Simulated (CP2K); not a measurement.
CP2K 2026.2, DFT, PBE, Gaussian and plane waves, DZVP-MOLOPT bases, GTH-PBE potentials: KSb2, supercell, atoms displaced (from the phase in space group 12, mp-29055) (K2Sb4), 6 atoms. Basis and mesh were picked for this test and aren't claimed converged.

* **cell**: 7.44, 7.44, 7.12 Å; 94.9, 94.9, 33.4°
* **distance to the nearest atom**: 2.85 to 3.61 Å
* **task**: scf
* **basis**: K=DZVP-MOLOPT-SR-GTH-q9 Sb=DZVP-MOLOPT-SR-GTH-q5
* **GLOBAL/RUN_TYPE**: ENERGY_FORCE
* **GLOBAL/PRINT_LEVEL**: LOW
* **QS/METHOD**: GPW
* **QS/EPS_DEFAULT**: 1e-12
* **MGRID/CUTOFF**: 400 Ry
* **MGRID/REL_CUTOFF**: 50 Ry
* **SCF/SCF_GUESS**: ATOMIC
* **SCF/EPS_SCF**: 1e-06
* **SCF/MAX_SCF**: 150
* **SCF/DIAGONALIZATION/ALGORITHM**: STANDARD
* **SCF/ADDED_MOS**: 6
* **SCF/SMEAR/METHOD**: FERMI_DIRAC
* **SCF/SMEAR/ELECTRONIC_TEMPERATURE**: [K] 300
* **KPOINTS/SCHEME**: MONKHORST-PACK 6 6 4
* **KPOINTS/GAMMA_CENTERED**: T
* **GLOBAL/PREFERRED_DIAG_LIBRARY**: ELPA (default)
* **MGRID/NGRIDS**: 4 (default)
* **basis functions**: 80

Settings of this run: SCF/MIXING/METHOD = BROYDEN_MIXING, SCF/MIXING/ALPHA = 0.4, SCF/MIXING/NBUFFER = 8, SCF/MIXING/NMIXING = 2, SCF/MIXING/NSKIP = 0, SCF/MIXING/BETA = 2.5; 2 ranks.

| step | method | convergence | change of energy (Ha) |
|---|---|---|---|
| 1 | NoMix/Diag. | 0.85684659 | -7.89E+01 |
| 2 | Broy./Diag. | 0.01324266 | 1.85E-01 |
| 3 | Broy./Diag. | 0.08199179 | 1.04E-01 |
| 4 | Broy./Diag. | 0.01161634 | -4.64E-02 |
| 5 | Broy./Diag. | 0.00995380 | -2.77E-02 |
| 6 | Broy./Diag. | 0.00398218 | -2.00E-02 |
| 7 | Broy./Diag. | 0.00185783 | -2.55E-03 |
| 8 | Broy./Diag. | 0.00157076 | -3.02E-03 |
| 9 | Broy./Diag. | 0.00026877 | 8.95E-04 |
| 10 | Broy./Diag. | 0.00050496 | 5.20E-04 |
| 11 | Broy./Diag. | 0.00016355 | 2.51E-03 |
| 12 | Broy./Diag. | 0.00015412 | 2.18E-03 |
| 13 | Broy./Diag. | 0.00008380 | 1.50E-03 |
| 14 | Broy./Diag. | 0.00003344 | 6.50E-04 |
| 15 | Broy./Diag. | 0.00005772 | 2.49E-04 |
| 16 | Broy./Diag. | 0.00000807 | 7.00E-05 |
| 17 | Broy./Diag. | 0.00002628 | -6.04E-05 |
| 18 | Broy./Diag. | 0.00000968 | -4.13E-05 |
| 19 | Broy./Diag. | 0.00000599 | -2.69E-05 |
| 20 | Broy./Diag. | 0.00000403 | -1.77E-05 |
| 21 | Broy./Diag. | 0.00000113 | -9.44E-06 |
| 22 | Broy./Diag. | 0.00000078 | -9.97E-06 |

It converged after 22 SCF steps.

**Question.** Which change of one setting makes this cycle converge in far fewer steps?

**Answer.** Several could match; the one computed here: SCF/MIXING/BETA = 0.5 (default) (11 SCF steps), all else kept. The other changes of this size gave: SCF/MIXING/BETA = 1.5 (19). The first change moves the result by: energy under 0.001 meV/atom, forces (largest component) 0.0063 meV/Å. Counts are of single runs.
